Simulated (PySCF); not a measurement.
Gas-phase reaction: Si₂H₆ + 2 CH₂ → 2 CH₃SiH₂

Computed with PySCF and rigid-rotor harmonic-oscillator thermochemistry at 1 bar. † marks an energy on the PBE0/def2-TZVP geometry and frequencies. MP2 freezes the core. Open shells (unrestricted): CH₂ (multiplicity 3), CH₃SiH₂ (multiplicity 2); the rest are closed-shell singlets. B3LYP is the form with VWN-RPA correlation. CH₃SiH₂: computed as isolated molecules; such fragments, hydroxides, amides, oligomers or adducts are transient or little studied in the gas. MP2 isn't extrapolated to the basis-set limit; its ΔH°(298 K) is -563.0 kJ in def2-SVP and -584.4 kJ in def2-TZVPP. The harmonic model lacks anharmonicity and excited electronic states, which grow with temperature; levels with a mode under 35 cm⁻¹ are left out. Internal rotation in Si₂H₆, CH₃SiH₂ is treated as a harmonic vibration of one conformer, which makes the entropy rough.

```
level               ΔE electronic, kJ  ΔH°(298 K), kJ  ΔS°(298 K), J/K  ΔG°(1200 K), kJ
------------------  -----------------  --------------  ---------------  ---------------
B3LYP/def2-TZVP†                 -605            -564             -129             -399
HF/def2-TZVP†                    -405            -364             -129             -199
M06-2X/def2-TZVP†                -616            -575             -129             -410
MP2/def2-SVP†                    -604            -563             -129             -398
ωB97M-V/def2-TZVP†               -614            -573             -129             -408
```
ΔH° is lowest at M06-2X/def2-TZVP† and highest at HF/def2-TZVP†. No reference value is set beside these.
